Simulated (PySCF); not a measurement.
C2H4F2Si, SMILES [SiH2](F)/C=C\F.

Coordinates come from a PBE-D3(BJ)/def2-SVP optimisation. The structure was generated by enumeration; whether it is a known compound was not checked. The values are those of a single conformer.

These are PBE-D3(BJ)/def2-SVP (PySCF) values and carry that method's errors.

Frequencies are harmonic and unscaled.

```csv
mode,ν (cm⁻¹),IR (km/mol),moving atoms (share of kinetic energy)
1,20,2.1,"F 49 %, Si 23 %, H 17 %, C 12 %"
2,115,3.0,"F 59 %, Si 20 %, C 13 %"
3,236,4.6,"F 62 %, Si 23 %, C 11 %"
4,314,6.6,"C 48 %, H 45 %"
5,588,3.6,"C 59 %, Si 17 %, F 14 %, H 10 %"
6,636,72.6,"H 63 %, Si 18 %, C 15 %"
7,700,0.4,H 90 %
8,739,59.6,"H 77 %, C 17 %"
9,748,58.8,"C 55 %, Si 17 %, H 16 %, F 12 %"
10,837,14.1,"F 49 %, H 32 %, Si 18 %"
11,900,248.0,"H 73 %, Si 17 %"
12,910,1.1,"H 74 %, C 26 %"
13,932,45.7,"H 78 %, Si 11 %"
14,996,133.3,"H 60 %, F 19 %, C 16 %"
15,1186,61.2,"H 45 %, C 35 %, F 20 %"
16,1315,4.0,"H 73 %, C 26 %"
17,1651,154.7,C 94 %
18,2181,76.5,H 98 %
19,2184,134.1,H 96 %
20,3104,9.7,"H 92 %, C 8 %"
21,3130,2.8,"H 91 %, C 9 %"
```
